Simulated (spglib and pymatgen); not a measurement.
# LiP5: a form to analyse

```
LiP5
1.0
   10.49347     0.00000     0.00000
    0.00000     6.66867     0.00000
    0.00000     0.00000     6.57383
Li P
4 20
Direct
  0.92215   0.45555   0.05594
  0.07785   0.54445   0.55594
  0.57785   0.95555   0.55594
  0.42215   0.04445   0.05594
  0.91509   0.91666   0.42585
  0.08491   0.08334   0.92585
  0.58491   0.41666   0.92585
  0.41509   0.58334   0.42585
  0.90729   0.90371   0.90940
  0.09271   0.09629   0.40940
  0.59271   0.40371   0.40940
  0.40729   0.59629   0.90940
  0.19175   0.92207   0.16720
  0.80825   0.07793   0.66720
  0.30825   0.42207   0.66720
  0.69175   0.57793   0.16720
  0.30892   0.44749   0.16722
  0.69108   0.55251   0.66722
  0.19108   0.94749   0.66722
  0.80892   0.05251   0.16722
  0.13070   0.61098   0.18339
  0.86930   0.38902   0.68339
  0.36930   0.11098   0.68339
  0.63070   0.88902   0.18339
```

Q: Compute the reciprocal basis b1, b2, b3 (a_i·b_j = 2π δ_ij).

A: rows in 1/Å:
```
0.5988  0.0000  0.0000
0.0000  0.9422  0.0000
0.0000  0.0000  0.9558
```

Zone volume 0.5392 Å⁻³.

Q: How many irreducible k-points remain of a Γ-centred 4×6×6 mesh, with time reversal?

A: 48 of 144.

The structure is the DFT-relaxed one (GGA, GGA+U or r2SCAN) of Materials Project entry mp-2412. Worked out with spglib and pymatgen to 0.01 Å.
